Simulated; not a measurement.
The pair A = C2H3N (SMILES CC#N) (first 6 atoms), B = AsH3 (SMILES [AsH3]); geometry from B3LYP-D3(BJ)/def2-TZVP.
(charge 0, multiplicity 1):
| atom | x (Å) | y (Å) | z (Å) |
|---|---|---|---|
| C | 0.1507 | 0.3601 | -0.5714 |
| C | 1.1003 | 1.0737 | 0.2662 |
| N | 1.8454 | 1.6315 | 0.9409 |
| H | -0.4814 | 1.0665 | -1.1100 |
| H | 0.6792 | -0.2623 | -1.2938 |
| H | -0.4776 | -0.2751 | 0.0540 |
| As | 0.0359 | -0.2921 | 3.3492 |
| H | 1.5035 | -0.5409 | 3.6608 |
| H | -0.4251 | -0.8894 | 4.6753 |
| H | 0.0804 | 1.1195 | 3.9132 |

Frozen-core correlation. Filled d and f shells under p-block atoms count as core. MP2 and its Hartree–Fock in aug-cc-pVTZ are density fitted.

Run with Gaussian orbitals. Values without a source in brackets are computed.

The counterpoise-corrected interaction energy is E(AB) − E(A in the pair's basis) − E(B in the pair's basis). Total energies (hartree):

| level | AB | A in the pair's basis | B in the pair's basis |
|---|---|---|---|
| HF/aug-cc-pVDZ | -2367.8443996 | -131.9437016 | -2235.9007414 |
| MP2/aug-cc-pVDZ | -2368.4167448 | -132.3811235 | -2236.0323231 |
| HF/aug-cc-pVTZ | -2367.9490126 | -131.9752831 | -2235.9737982 |
| MP2/aug-cc-pVTZ | -2368.6354199 | -132.4974305 | -2236.1341540 |
| CCSD(T)/aug-cc-pVDZ | -2368.4883596 | -132.4206362 | -2236.0649358 |

**Question.** Work out the counterpoise-corrected interaction energy at the basis-set limit: extrapolate the MP2 correlation part as X⁻³, take Hartree–Fock from the larger set, and add the CCSD(T) − MP2 difference of aug-cc-pVDZ.

**Answer.** 
1. Differences (1 hartree = 627.509 kcal/mol): HF/aug-cc-pVDZ 0.027; MP2/aug-cc-pVDZ -2.070; HF/aug-cc-pVTZ 0.043; MP2/aug-cc-pVTZ -2.407; CCSD(T)/aug-cc-pVDZ -1.749.
2. Correlation parts, MP2 less HF: -2.097 in aug-cc-pVDZ (X = 2), -2.450 in aug-cc-pVTZ (X = 3).
3. Limit (3³·(-2.450) − 2³·(-2.097))/(3³ − 2³) = -2.599; with HF/aug-cc-pVTZ it gives -2.555.
4. CCSD(T) less MP2 in aug-cc-pVDZ: 0.320.
Result: -2.23 kcal/mol, against -2.07 at MP2/aug-cc-pVDZ. It is an estimate of this method's limit, not of the exact value.
